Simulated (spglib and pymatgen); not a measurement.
Space group P-62m (No. 189); a = b = 7.763 Å, c = 4.795 Å, α = β = 90.00°, γ = 120.00°

```
atom  site  symmetry       x       y       z
----  ----  --------  ------  ------  ------
Ce      3f       m2m  0.0000  0.4267  0.0000
Mg      3g       m2m  0.2407  0.2407  0.5000
Tl      2d      -6..  0.3333  0.6667  0.5000
Tl      1a      -62m  0.0000  0.0000  0.0000
```

**Question.** List all atoms of the conventional cell.

**Answer.** 9 atoms, in fractional coordinates:

```
atom       x       y       z
----  ------  ------  ------
Ce    0.0000  0.4267  0.0000
Ce    0.4267  0.0000  0.0000
Ce    0.5733  0.5733  0.0000
Mg    0.0000  0.7593  0.5000
Mg    0.2407  0.2407  0.5000
Mg    0.7593  0.0000  0.5000
Tl    0.3333  0.6667  0.5000
Tl    0.6667  0.3333  0.5000
Tl    0.0000  0.0000  0.0000
```

The structure is the DFT-relaxed one (GGA, GGA+U or r2SCAN) of Materials Project entry mp-21518. Worked out with spglib and pymatgen to 0.01 Å.
